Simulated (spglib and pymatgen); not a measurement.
**CrFeSb₄ in P2/m**

```cif
data_CrFeSb4
_chemical_formula_sum 'Cr1 Fe1 Sb4'
_space_group_name_H-M_alt 'P2/m'
_space_group_IT_number 10
_space_group_name_Hall '-P 2y'
_cell_length_a 5.94365
_cell_length_b 3.22438
_cell_length_c 6.69073
_cell_angle_alpha 90.000
_cell_angle_beta 90.061
_cell_angle_gamma 90.000
loop_
_atom_site_label
_atom_site_type_symbol
_atom_site_symmetry_multiplicity
_atom_site_Wyckoff_symbol
_atom_site_fract_x
_atom_site_fract_y
_atom_site_fract_z
_atom_site_occupancy
Cr1 Cr 1 h 0.50000 0.50000 0.50000 1
Fe1 Fe 1 a 0.00000 0.00000 0.00000 1
Sb1 Sb 2 n 0.30303 0.50000 0.13377 1
Sb2 Sb 2 m 0.17771 0.00000 0.65207 1
```

Task: What layers does a cut along (110) meet, and what is the surface unit cell?

Result: Surface mesh 6.691 Å × 6.762 Å, angle 90.1°, area 45.24 Å². The stacking repeats (up to a lateral shift) every 2.834 Å. Layers (atoms within 0.1 Å grouped), per mesh:

```csv
layer,height (Å),atoms,gap to next (Å)
1,0.03,Sb2,0.53
2,0.56,Cr Fe,0.53
3,1.09,Sb2,1.77
```

Coordinates from mp-1226216 of the Materials Project (computed, not measured). By spglib and pymatgen, symprec 0.01 Å.
